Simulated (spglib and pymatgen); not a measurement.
The cell below is in an arbitrary setting: basis, origin, orientation and order of atoms are not standard.

```cif
data_F6K2Sn
_chemical_formula_sum 'F6 K2 Sn1'
_space_group_name_H-M_alt 'P 1'
_space_group_IT_number 1
_cell_length_a 7.43595
_cell_length_b 5.85644
_cell_length_c 5.85644
_cell_angle_alpha 120.000
_cell_angle_beta 66.809
_cell_angle_gamma 66.809
loop_
_space_group_symop_operation_xyz
  'x, y, z'
loop_
_atom_site_label
_atom_site_type_symbol
_atom_site_fract_x
_atom_site_fract_y
_atom_site_fract_z
_atom_site_occupancy
F1 F 0.19150 0.24451 0.93552 1
F2 F 0.72192 0.87804 0.24115 1
F3 F 0.72192 0.38619 0.74930 1
F4 F 0.72192 0.38619 0.24115 1
F5 F 0.19150 0.24451 0.44367 1
F6 F 0.19150 0.75266 0.44367 1
K1 K 0.25693 0.68180 0.87552 1
K2 K 0.65649 0.94891 0.80930 1
Sn1 Sn 0.95671 0.31535 0.84241 1
```

Q: Reduce this cell to its standard setting and name the space group.

A: Trigonal, point group -3m, Pearson symbol hP9; the primitive cell holds 9 atoms. Sites, in one of the equivalent choices of origin:

Space group P-3m1 (No. 164); a = 5.856 Å, b = 5.856 Å, c = 4.582 Å, α = 90.00°, β = 90.00°, γ = 120.00°

```
atom  site  symmetry       x       y       z
----  ----  --------  ------  ------  ------
K       2d       3m.  0.6667  0.3333  0.3002
Sn      1a      -3m.  0.0000  0.0000  0.0000
F       6i       .m.  0.1639  0.3279  0.2348
```

The structure is the DFT-relaxed one (GGA, GGA+U or r2SCAN) of Materials Project entry mp-1205971. (spglib and pymatgen; tolerance 0.01 Å.)
